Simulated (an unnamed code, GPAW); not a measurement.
**Geometry or basis: what sets the conductance of butane-1,4-dithiol between two Ir chains**

Wanted: T(E) of butane-1,4-dithiol between two Ir chains at a relaxed geometry in two programs, beside the unrelaxed structure.

Program: GPAW 26.7.0 and the unnamed code. Level of theory: unnamed-code plane waves; relaxation of the junction with the lead ends held, in the first sound run; inputs show where later runs differ. Results are calculated unless marked as measured.

Report form: the programs' logs are mostly left out.

## (1) The structure

The cell holds 30 atoms: 16 Ir, 2 S, 8 H and 4 C. Cell: a = 11.006 Å, b = 9.383 Å, c = 43.526 Å, α = 90.0°, β = 90.0°, γ = 90.0°. Regions: left lead, 8 atoms (8 Ir); channel, 14 atoms (2 S, 8 H and 4 C); right lead, 8 atoms (8 Ir). Vacuum lies along a and b. The structure is stacked along c, and the current runs across the ab planes.

## (2) Relaxing the atoms

Transmission follows bond lengths closely, so the atoms between the held lead ends are relaxed first, from a slightly shaken start that lets symmetry break.

The input, input.yaml:

```yaml
crystal:
  lattice:
    - [11.0062315888, 0.0, 0.0]
    - [0.0, 9.3833769833, 0.0]
    - [0.0, 0.0, 43.5255109015]
  atoms:
    - { symbol: Ir, position: [0.5, 0.5, 0.0264212866] }
    - { symbol: Ir, position: [0.5, 0.5, 0.0792638599] }
    - { symbol: Ir, position: [0.5, 0.5, 0.1321064332] }
    - { symbol: Ir, position: [0.5, 0.5, 0.1849490065] }
    - { symbol: Ir, position: [0.5, 0.5, 0.2377915798] }
    - { symbol: Ir, position: [0.5, 0.5, 0.2906341531] }
    - { symbol: Ir, position: [0.5042920444, 0.5023763834, 0.3428082296] }
    - { symbol: Ir, position: [0.4994221334, 0.4990832834, 0.3979475992] }
[... 18 atom lines left out ...]
    - { symbol: Ir, position: [0.5, 0.5, 0.8150509935] }
    - { symbol: Ir, position: [0.5, 0.5, 0.8678935668] }
    - { symbol: Ir, position: [0.5, 0.5, 0.9207361401] }
    - { symbol: Ir, position: [0.5, 0.5, 0.9735787134] }
kpoints:
  mp_grid: { grid: [1, 1, 2] }
hamiltonian:
  xc: pbe
scf:
  occupations: { method: fermi_dirac, width: 0.1 }
relax:
  f_tol: 0.03
  max_steps: 80
  constraints: [{ sites: [0, 1, 2, 3, 4, 5, 24, 25, 26, 27, 28, 29] }]
```

Launch:

```bash
dft run input.yaml --threads 4 --pin off --max-ram 8192MiB --backend cpu --events-out ev --progress --plain --runs-dir out
```

Run time: 21 min. Hardware: 4 threads of Arm Neoverse N1, shared host; peak memory 7.1 GiB.

Step by step:

| step | energy less that of the first step (eV) | largest force component (eV/Å) |
| --- | --- | --- |
| 1 | 0.0000 | 2.1344 |
| 2 | -0.8752 | 1.0387 |
| 3 | -1.2767 | 0.6545 |
| 4 | -1.6649 | 0.7227 |
| 5 | -1.9875 | 0.4369 |
| 6 | -2.2601 | 0.3881 |
| 7 | -2.5067 | 0.3485 |
| 8 | -2.7088 | 0.2767 |
| 9 | -2.8523 | 0.1474 |
| 10 | -2.9484 | 0.1337 |
| 11 | -3.0105 | 0.0660 |
| 12 | -3.0470 | 0.1572 |
| 13 | -3.0639 | 0.2392 |
| 14 | -3.0777 | 0.2665 |
| 15 | -3.0930 | 0.1399 |
| 16 | -3.1027 | 0.1058 |
| 17 | -3.1077 | 0.0794 |
| 18 | -3.1096 | 0.1586 |
| 19 | -3.1122 | 0.0658 |
| 20 | -3.1135 | 0.0123 |
| 21 | -3.1140 | 0.0165 |
| 22 | -3.1143 | 0.0170 |

The atoms that moved most (Å):

| atom | dx | dy | dz | length |
| --- | --- | --- | --- | --- |
| H21 | -1.741 | 0.271 | 0.686 | 1.891 |
| H10 | 1.652 | -0.245 | -0.724 | 1.820 |
| S22 | -1.600 | 0.534 | 0.316 | 1.716 |
| S9 | 1.549 | -0.566 | -0.322 | 1.680 |
| H13 | 0.880 | 0.484 | -1.297 | 1.640 |
| H18 | -0.924 | -0.388 | 1.283 | 1.627 |
| Ir7 | -0.502 | -1.351 | -0.459 | 1.513 |
| Ir24 | 0.327 | 1.395 | 0.478 | 1.510 |

This step gave:

```yaml
free_energy: -193843.5757 eV
smearing_term_ts: 1.567 eV
symmetry_operations: 1
```

The relaxation lowered the energy of the cell by 3.11 eV.

## (3) Plane-wave reference (PBE)

A plane-wave run comes first: its basis does not favour the atoms, so it serves as the reference for the orbital bases.

This step: unnamed-code plane waves; Landauer transmission by layers, zero bias (unnamed code).

The input, input.yaml:

```yaml
crystal:
  lattice:
    - [11.0062315888, 0.0, 0.0]
    - [0.0, 9.3833769833, 0.0]
    - [0.0, 0.0, 43.5255109015]
  atoms:
    - { symbol: Ir, position: [0.5, 0.5, 0.0264212866] }
    - { symbol: Ir, position: [0.5, 0.5, 0.0792638599] }
    - { symbol: Ir, position: [0.5, 0.5, 0.1321064332] }
    - { symbol: Ir, position: [0.5, 0.5, 0.1849490065] }
    - { symbol: Ir, position: [0.5, 0.5, 0.2377915798] }
    - { symbol: Ir, position: [0.5, 0.5, 0.2906341531] }
    - { symbol: Ir, position: [0.4586964438, 0.3583925194, 0.332267036] }
    - { symbol: Ir, position: [0.5175901455, 0.4389271871, 0.3791858121] }
[... 18 atom lines left out ...]
    - { symbol: Ir, position: [0.5, 0.5, 0.8150509935] }
    - { symbol: Ir, position: [0.5, 0.5, 0.8678935668] }
    - { symbol: Ir, position: [0.5, 0.5, 0.9207361401] }
    - { symbol: Ir, position: [0.5, 0.5, 0.9735787134] }
kpoints:
  mp_grid: { grid: [1, 1, 2] }
hamiltonian:
  xc: pbe
scf:
  occupations: { method: fermi_dirac, width: 0.1 }
output:
  transmission:
    leads: [[0, 1]]
    e_range: [-2, 2]
    de: 0.025
    kmesh: [1, 1]
    reduced_basis: true
  write_potential: true
  write_density: true
  volumetric_format: npy
```

It took 8.5 min on 4 threads; peak memory 6.9 GiB.

Numbers from this step:

```
free energy                                             : -193843.5758 eV
lead level                                              : 0 eV from the Fermi level
transmission at the Fermi level (one spin)              : 0.02271
open channels of the lead at the Fermi level (one spin) : 6
step of the potential along the lead                    : 11.8 meV
offset of the lead                                      : 0 Å
filling of the lead less its bulk value, in size        : 6.2 meV
conductance                                             : 0.02353 G₀
```

One spin. Transmission, zone mean against energy, zero at the Fermi level:

| energy (eV) | transmission, zone mean |
| --- | --- |
| -2.000 | 0.423 |
| -1.900 | 0.0192 |
| -1.800 | 0.00725 |
| -1.700 | 0.00269 |
| -1.600 | 0.140 |
| -1.500 | 0.0154 |
| -1.400 | 0.00490 |
| -1.300 | 0.00326 |
| -1.200 | 0.00393 |
| -1.100 | 0.00768 |
| -1.000 | 0.0292 |
| -0.900 | 0.0826 |
| -0.800 | 0.136 |
| -0.775 | 0.139 |
| -0.700 | 0.127 |
| -0.600 | 0.0960 |
| -0.500 | 0.0715 |
| -0.400 | 0.0544 |
| -0.300 | 0.0423 |
| -0.200 | 0.0336 |
| -0.100 | 0.0269 |
| 0.000 | 0.0227 |
| 0.100 | 0.0327 |
| 0.200 | 0.0428 |
| 0.300 | 0.0340 |
| 0.400 | 0.0207 |
| 0.500 | 0.0277 |
| 0.600 | 0.0455 |
| 0.700 | 0.0526 |
| 0.800 | 0.0559 |
| 0.900 | 0.0612 |
| 0.950 | 0.0643 |
| 1.000 | 0.0446 |
| 1.100 | 0.0254 |
| 1.200 | 0.0169 |
| 1.300 | 0.0127 |
| 1.400 | 0.0106 |
| 1.500 | 0.00970 |
| 1.600 | 0.00952 |
| 1.700 | 0.00991 |
| 1.800 | 0.0107 |
| 1.900 | 0.0119 |
| 2.000 | 0.0129 |

One spin. Table of open channels, zone mean by energy, zero at the Fermi level:

energy (eV), open channels, zone mean and a bar from the least value:
```
   -2.000       3.00 
   -1.900       4.00 ##########
   -1.800       4.00 ##########
   -1.700       4.00 ##########
   -1.600       4.00 ##########
   -1.500       4.00 ##########
   -1.400       6.00 ##############################
   -1.300       6.00 ##############################
   -1.200       6.00 ##############################
   -1.100       6.00 ##############################
   -1.000       4.00 ##########
   -0.900       6.00 ##############################
   -0.800       6.00 ##############################
   -0.700       6.00 ##############################
   -0.600       6.00 ##############################
   -0.500       6.00 ##############################
   -0.400       6.00 ##############################
   -0.300       6.00 ##############################
   -0.200       6.00 ##############################
   -0.100       6.00 ##############################
    0.000       6.00 ##############################
    0.100       4.00 ##########
    0.200       4.00 ##########
    0.300       4.00 ##########
    0.400       4.00 ##########
    0.500       4.00 ##########
    0.600       4.00 ##########
    0.700       4.00 ##########
    0.800       4.00 ##########
    0.900       4.00 ##########
    1.000       3.00 
    1.100       3.00 
    1.200       3.00 
    1.300       3.00 
    1.400       3.00 
    1.500       3.00 
    1.600       3.00 
    1.700       3.00 
    1.800       3.00 
    1.900       3.00 
    2.000       3.00
```

Crystal 0, spin -, k parallel (0, 0); distinct values, listed up to 1.5 1/Å. The Im kz of the slowest decaying states by energy, zero at the Fermi level:

| energy (eV) | decay 1 (Å⁻¹) | decay 2 (Å⁻¹) | decay 3 (Å⁻¹) | decay 4 (Å⁻¹) |
| --- | --- | --- | --- | --- |
| -2.000 | 0.0501 | 0.550 | 0.550 | 1.31 |
| -1.800 | 0.447 | 0.447 | 1.29 | 1.31 |
| -1.600 | 0.303 | 0.303 | 1.27 | 1.29 |
| -1.400 | 1.25 | 1.27 | 1.33 | 1.43 |
| -1.200 | 1.23 | 1.25 | 1.31 | 1.41 |
| -1.000 | 6.0e-4 | 1.21 | 1.23 | 1.29 |
| -0.800 | 1.19 | 1.20 | 1.27 | 1.37 |
| -0.600 | 1.17 | 1.18 | 1.25 | 1.35 |
| -0.400 | 1.14 | 1.16 | 1.23 | 1.33 |
| -0.200 | 1.12 | 1.14 | 1.21 | 1.31 |
| 0.000 | 1.10 | 1.12 | 1.19 | 1.29 |
| 0.200 | 0.245 | 0.245 | 1.07 | 1.09 |
| 0.400 | 0.368 | 0.368 | 1.05 | 1.07 |
| 0.600 | 0.451 | 0.451 | 1.03 | 1.04 |
| 0.800 | 0.515 | 0.515 | 1.00 | 1.02 |
| 1.000 | 0.096 | 0.567 | 0.567 | 0.975 |
| 1.200 | 0.198 | 0.610 | 0.949 | 0.969 |
| 1.400 | 0.258 | 0.648 | 0.648 | 0.922 |
| 1.600 | 0.304 | 0.680 | 0.680 | 0.895 |
| 1.800 | 0.340 | 0.709 | 0.868 | 0.890 |
| 2.000 | 0.371 | 0.735 | 0.840 | 0.863 |

Crystal 0, spin -, k parallel (0, 0). The Re kz of states that move upwards by energy, zero at the Fermi level:

| energy (eV) | channel 1 (Å⁻¹) | channel 2 (Å⁻¹) | channel 3 (Å⁻¹) | channel 4 (Å⁻¹) | channel 5 (Å⁻¹) | channel 6 (Å⁻¹) |
| --- | --- | --- | --- | --- | --- | --- |
| -2.000 | -0.682 | -0.682 | 0.706 | - | - | - |
| -1.800 | -0.650 | -0.649 | 0.257 | 0.723 | - | - |
| -1.600 | -0.618 | -0.617 | 0.368 | 0.740 | - | - |
| -1.400 | -0.587 | -0.586 | 0.151 | 0.151 | 0.454 | 0.757 |
| -1.200 | -0.556 | -0.556 | 0.381 | 0.381 | 0.526 | 0.775 |
| -1.000 | -0.526 | 0.527 | 0.590 | 0.795 | - | - |
| -0.800 | -0.497 | -0.496 | 0.647 | 0.652 | 0.652 | 0.816 |
| -0.600 | -0.467 | -0.467 | 0.698 | 0.769 | 0.769 | 0.840 |
| -0.400 | -0.439 | -0.438 | 0.741 | 0.870 | 0.887 | 0.887 |
| -0.200 | -0.410 | -0.409 | 0.776 | 0.907 | 1.02 | 1.02 |
| 0.000 | -0.381 | -0.381 | 0.805 | 0.951 | 1.21 | 1.21 |
| 0.200 | -0.352 | -0.352 | 0.828 | 1.00 | - | - |
| 0.400 | -0.323 | -0.323 | 0.849 | 1.06 | - | - |
| 0.600 | -0.294 | -0.293 | 0.867 | 1.13 | - | - |
| 0.800 | -0.264 | -0.264 | 0.884 | 1.21 | - | - |
| 1.000 | -0.234 | -0.234 | 0.901 | - | - | - |
| 1.200 | -0.203 | -0.203 | 0.917 | - | - | - |
| 1.400 | -0.171 | -0.170 | 0.932 | - | - | - |
| 1.600 | -0.137 | -0.136 | 0.948 | - | - | - |
| 1.800 | -0.0989 | -0.0984 | 0.963 | - | - | - |
| 2.000 | -0.0518 | -0.0509 | 0.978 | - | - | - |

The electrostatic potential energy of an electron (with the applied field's), less the Fermi level, planar mean oscillates, so the rows of the table below give means over windows of 2 Å about each position, cut where the curve ends. Its first 14 maxima inside the range that stand out by 2 % of the span (Å: eV): 2.3: 5.35, 4.6: 5.34, 7.0: 5.30, 9.1: 5.24, 11.5: 5.12, 13.5: 4.36, 15.5: 4.61, 17.6: 4.62, 19.2: 3.93, 20.5: 4.22, 21.8: 3.75, 23.1: 4.22, 24.4: 3.94, 26.0: 4.62. Its first 14 minima: 1.2: 3.92, 3.5: 3.91, 5.8: 3.90, 8.1: 3.85, 10.3: 3.78, 12.6: 3.53, 14.5: 3.42, 16.5: 3.42, 18.7: 3.81, 19.7: 3.37, 21.3: 3.27, 22.2: 3.26, 23.8: 3.37, 24.8: 3.81.

Electrostatic potential energy of an electron (with the applied field's), less the Fermi level, planar mean against z; means over each step:

| z (Å) | electrostatic potential energy of an electron (with the applied field's), less the Fermi level, planar mean (eV) |
| --- | --- |
| 0 | 4.74 |
| 2 | 4.70 |
| 4 | 4.61 |
| 6 | 4.52 |
| 8 | 4.45 |
| 10 | 4.43 |
| 12 | 4.35 |
| 14 | 3.86 |
| 16 | 3.98 |
| 18 | 4.14 |
| 20 | 3.81 |
| 22 | 3.57 |
| 24 | 3.79 |
| 26 | 4.09 |
| 28 | 4.01 |
| 30 | 3.84 |
| 32 | 4.48 |
| 34 | 4.58 |
| 36 | 4.56 |
| 38 | 4.52 |
| 40 | 4.52 |
| 42 | 4.58 |

The valence density, planar mean oscillates, so the rows of the table below give means over windows of 2.32 Å about each position, cut where the curve ends. Its first 14 maxima inside the range that stand out by 2 % of the span (Å: e/Å³): 1.2: 0.141, 3.5: 0.140, 5.8: 0.140, 8.0: 0.139, 10.3: 0.141, 12.6: 0.141, 14.5: 0.141, 16.5: 0.143, 19.6: 0.0555, 21.3: 0.0566, 22.2: 0.0566, 23.8: 0.0553, 27.0: 0.143, 29.0: 0.141. Its first 14 minima: 2.3: 0.0217, 4.6: 0.0218, 7.0: 0.0221, 9.1: 0.0219, 11.5: 0.0223, 13.5: 0.0404, 15.5: 0.0289, 17.6: 0.0247, 20.5: 0.0289, 21.8: 0.0499, 23.1: 0.0290, 26.0: 0.0248, 28.0: 0.0285, 30.0: 0.0407.

Table of valence density, planar mean by z; means over each step:

| z (Å) | valence density, planar mean (e/Å³) |
| --- | --- |
| 1.16 | 0.0711 |
| 3.48 | 0.0712 |
| 5.80 | 0.0712 |
| 8.12 | 0.0712 |
| 10.44 | 0.0713 |
| 12.76 | 0.0781 |
| 15.08 | 0.0829 |
| 17.40 | 0.0644 |
| 19.72 | 0.0419 |
| 22.04 | 0.0467 |
| 24.36 | 0.0428 |
| 26.68 | 0.0733 |
| 29.00 | 0.0771 |
| 31.32 | 0.0730 |
| 33.64 | 0.0714 |
| 35.96 | 0.0714 |
| 38.28 | 0.0714 |
| 40.60 | 0.0714 |
| 42.92 | 0.0891 |

The largest of the program's own error estimates on the conductance is 6.9 %. T at the Fermi level is 0.0227 of 6 open channels a spin, without spin-orbit coupling, which is large for these atoms.

## (4) Double-zeta polarised basis

Localised orbitals split the wire into layers that couple to their neighbours alone, which is what the Green's function method needs; double zeta with polarisation is the usual level for numbers.

This step: GPAW LCAO, PAW setups; Landauer transmission from Green's functions with principal layers (ASE), zero bias (GPAW 26.7.0).

The input, run.py:

```python
import json
import numpy as np
from ase import Atoms
from ase.transport.calculators import TransportCalculator
from gpaw import GPAW, FermiDirac
from gpaw.lcao.tools import get_lcao_hamiltonian
from scipy.linalg import eigh

# The junction with lead layers at both ends, along the third cell vector
device = Atoms(
    ['Ir', 'Ir', 'Ir', 'Ir', 'Ir', 'Ir', 'Ir', 'Ir', 'S', 'H', 'C', 'H', 'H', 'C', 'H', 'H', 'C', 'H', 'H', 'C', 'H', 'S', 'Ir', 'Ir', 'Ir', 'Ir', 'Ir', 'Ir', 'Ir', 'Ir'],
    positions=[
        [5.50312, 4.69169, 1.15000],
        [5.50312, 4.69169, 3.45000],
        [5.50312, 4.69169, 5.75000],
        [5.50312, 4.69169, 8.05000],
        [5.50312, 4.69169, 10.35000],
        [5.50312, 4.69169, 12.65000],
        [5.04852, 3.36293, 14.46209],
        [5.69672, 4.11862, 16.50426],
        [5.40770, 3.37852, 18.52160],
        [5.78818, 5.59790, 19.52146],
        [5.18822, 4.72580, 19.80838],
        [6.64618, 3.89940, 21.18245],
        [4.12710, 5.00956, 19.77793],
        [5.58588, 4.19544, 21.19662],
        [5.00883, 3.28288, 21.41387],
        [5.92932, 6.14644, 22.10330],
        [5.35360, 5.23310, 22.32040],
        [6.81668, 4.43119, 23.74167],
        [4.29288, 5.52759, 22.33510],
        [5.75254, 4.70282, 23.70836],
        [5.16174, 3.82267, 23.98974],
        [5.50987, 6.04136, 24.99969],
        [5.25998, 5.28323, 27.01619],
        [5.83710, 6.06461, 29.06952],
        [5.50312, 4.69169, 30.87551],
        [5.50312, 4.69169, 33.17551],
        [5.50312, 4.69169, 35.47551],
        [5.50312, 4.69169, 37.77551],
        [5.50312, 4.69169, 40.07551],
        [5.50312, 4.69169, 42.37551]],
    cell=[[11.00623, 0.0, 0.0], [0.0, 9.38338, 0.0], [0.0, 0.0, 43.52551]],
    pbc=True)

# One principal layer of the lead: the first 5 atoms of the device
lead = Atoms(
    ['Ir', 'Ir', 'Ir', 'Ir', 'Ir'],
    positions=[
        [5.50312, 4.69169, 1.15000],
        [5.50312, 4.69169, 3.45000],
        [5.50312, 4.69169, 5.75000],
        [5.50312, 4.69169, 8.05000],
        [5.50312, 4.69169, 10.35000]],
    cell=[[11.00623, 0.0, 0.0], [0.0, 9.38338, 0.0], [0.0, 0.0, 11.5]],
    pbc=True)

settings = dict(mode='lcao', basis='dzp', xc='PBE', h=0.2,
                occupations=FermiDirac(0.1), maxiter=250,
                mixer=dict(beta=0.1, nmaxold=8, weight=100.0),
                convergence=dict(density=0.0001))
energies = np.arange(-2, 2 + 1e-9, 0.025)
eta = 0.0001
n1, n2 = 1, 1
# k and -k transmit alike, so half of the mesh across the current serves
mesh = [(i, j) for i in range(n1) for j in range(n2) if (i, j) <= (-i % n1, -j % n2)]
weights = np.array([1 if (i, j) == (-i % n1, -j % n2) else 2 for i, j in mesh]) / (n1 * n2)

# [... helper functions left out ...]
fermi_lead = ground_state(lead, (1, 1, 10), 'lead.txt')
fermi_device = ground_state(device, (1, 1, 2), 'device.txt')
# [... loop over the mesh left out, but for ...]
        # Shift the lead onto the potential of the device's first layer
        shift = ((H[:, 0, 0] - H0[:, 0, 0]) / S0[0, 0]).real.mean()
# [...]
kT = 8.617333e-5 * 300
bias = [0.1, 0.2, 0.5, 1.0, 1.5, 2.0]
# [... integrals and printing left out ...]
```

Launch:

```bash
OMP_NUM_THREADS=1 OPENBLAS_NUM_THREADS=1 python run.py
```

This step gave:

```yaml
conductance: 0.02527 G₀
largest_coupling_past_the_next_principal_layer: 1.48e-6 eV
largest_misfit_of_the_first_principal_layer: 0.1603 eV
shift_that_aligns_the_lead: -0.002131 eV
basis_functions_of_the_junction: 550
basis_functions_of_a_principal_layer: 135
transmission_at_the_fermi_level_one_spin: 0.02491
```

One spin. Table of transmission, zone mean by energy, zero at the Fermi level:

| energy (eV) | transmission, zone mean |
| --- | --- |
| -2.000 | 0.0366 |
| -1.900 | 0.0160 |
| -1.800 | 0.00761 |
| -1.700 | 0.00461 |
| -1.600 | 0.0912 |
| -1.500 | 0.0146 |
| -1.400 | 0.00549 |
| -1.300 | 0.00273 |
| -1.200 | 0.00269 |
| -1.100 | 0.00416 |
| -1.000 | 0.0107 |
| -0.900 | 0.0391 |
| -0.800 | 0.116 |
| -0.700 | 0.156 |
| -0.600 | 0.120 |
| -0.500 | 0.0800 |
| -0.400 | 0.0555 |
| -0.300 | 0.0419 |
| -0.200 | 0.0341 |
| -0.100 | 0.0287 |
| 0.000 | 0.0249 |
| 0.100 | 0.0269 |
| 0.200 | 0.0446 |
| 0.300 | 0.0309 |
| 0.400 | 0.0192 |
| 0.500 | 0.0366 |
| 0.600 | 0.0542 |
| 0.700 | 0.0593 |
| 0.800 | 0.0617 |
| 0.850 | 0.0706 |
| 0.900 | 0.0495 |
| 1.000 | 0.0262 |
| 1.100 | 0.0169 |
| 1.200 | 0.0127 |
| 1.300 | 0.0106 |
| 1.400 | 0.00974 |
| 1.500 | 0.00967 |
| 1.600 | 0.0103 |
| 1.700 | 0.0114 |
| 1.800 | 0.0131 |
| 1.900 | 0.0153 |
| 2.000 | 0.00976 |

Not self-consistent under bias; the bias window is split evenly. Current through one cell, from the zero-bias transmission against bias:

| bias (V) | current through one cell, from the zero-bias transmission (μA) |
| --- | --- |
| 0.100 | 0.197 |
| 0.200 | 0.410 |
| 0.500 | 1.24 |
| 1.000 | 2.85 |
| 1.500 | 6.26 |
| 2.000 | 8.53 |

The transmission of the three most open eigenchannels by energy, zero at the Fermi level:

| energy (eV) | channel 1 | channel 2 | channel 3 |
| --- | --- | --- | --- |
| -2.000 | 0.0319 | 0.00440 | 3.3e-4 |
| -1.900 | 0.0128 | 0.00296 | 1.9e-4 |
| -1.800 | 0.00613 | 0.00136 | 1.1e-4 |
| -1.700 | 0.00369 | 8.5e-4 | 6.5e-5 |
| -1.600 | 0.0911 | 4.2e-5 | 1.6e-7 |
| -1.500 | 0.0146 | 2.3e-5 | 5.8e-7 |
| -1.400 | 0.00547 | 1.7e-5 | 2.1e-6 |
| -1.300 | 0.00271 | 2.3e-5 | 1.5e-6 |
| -1.200 | 0.00266 | 2.8e-5 | 1.3e-6 |
| -1.100 | 0.00412 | 3.1e-5 | 1.6e-6 |
| -1.000 | 0.0106 | 3.6e-5 | 2.4e-6 |
| -0.900 | 0.0391 | 4.9e-5 | 3.0e-6 |
| -0.800 | 0.116 | 6.7e-5 | 3.0e-6 |
| -0.700 | 0.156 | 8.0e-5 | 2.5e-6 |
| -0.600 | 0.120 | 9.3e-5 | 2.4e-6 |
| -0.500 | 0.0799 | 1.2e-4 | 3.4e-6 |
| -0.400 | 0.0553 | 1.8e-4 | 5.2e-6 |
| -0.300 | 0.0415 | 3.2e-4 | 8.0e-6 |
| -0.200 | 0.0336 | 5.2e-4 | 1.2e-5 |
| -0.100 | 0.0282 | 5.3e-4 | 1.5e-5 |
| 0.000 | 0.0246 | 2.5e-4 | 1.5e-5 |
| 0.100 | 0.0269 | 2.6e-5 | 6.4e-6 |
| 0.200 | 0.0446 | 2.4e-6 | 2.1e-6 |
| 0.300 | 0.0309 | 1.5e-5 | 1.9e-7 |
| 0.400 | 0.0191 | 1.0e-4 | 9.5e-8 |
| 0.500 | 0.0366 | 4.2e-5 | 6.3e-8 |
| 0.600 | 0.0542 | 1.0e-5 | 4.1e-8 |
| 0.700 | 0.0593 | 3.7e-6 | 2.3e-8 |
| 0.800 | 0.0617 | 1.8e-6 | 7.9e-9 |
| 0.900 | 0.0495 | 1.0e-6 | 0 |
| 1.000 | 0.0262 | 6.8e-7 | 1.5e-11 |
| 1.100 | 0.0169 | 5.0e-7 | 2.7e-10 |
| 1.200 | 0.0127 | 4.0e-7 | 1.6e-9 |
| 1.300 | 0.0106 | 3.5e-7 | 6.3e-9 |
| 1.400 | 0.00974 | 3.3e-7 | 2.0e-8 |
| 1.500 | 0.00967 | 3.4e-7 | 4.9e-8 |
| 1.600 | 0.0103 | 4.3e-7 | 9.2e-8 |
| 1.700 | 0.0114 | 6.8e-7 | 1.1e-7 |
| 1.800 | 0.0131 | 1.1e-6 | 9.8e-8 |
| 1.900 | 0.0153 | 1.0e-6 | 3.4e-8 |
| 2.000 | 0.00976 | 0 | 0 |

At the Fermi level T is 0.0249 against 0.0227 in plane waves. Couplings past the next layer reach 1.5e-6 eV, small enough to drop; the matrix elements of the cell's first layer differ from the bulk lead's by up to 0.16 eV. That layer keeps its own values in the calculation, and only beyond it is the lead taken as perfect. The Fermi levels of lead and junction count from different zeros of potential, one for each periodic cell; with both set to zero, the small remaining shift is what aligns them. Without spin-orbit coupling, which is large for these atoms, channel counts and T are those of the scalar-relativistic bands. By hand: G = 0.02527 × 77.48 μS = 1.96 μS, a resistance of 511 kΩ; at 0.1 V a linear junction would pass 0.196 μA, and the integral over the bias window gives 0.197 μA.

[end of part 1 of 2]

[Logs are printed without paths, hosts, clocks, repeated set-up lines and the standing remarks that a program may print on its own settings, such as how far it seeks lower states.]

[Hosts, paths, dates, database ids (printed as entryN), source tags and the programs' standing remarks are cut or masked in the printed files.]
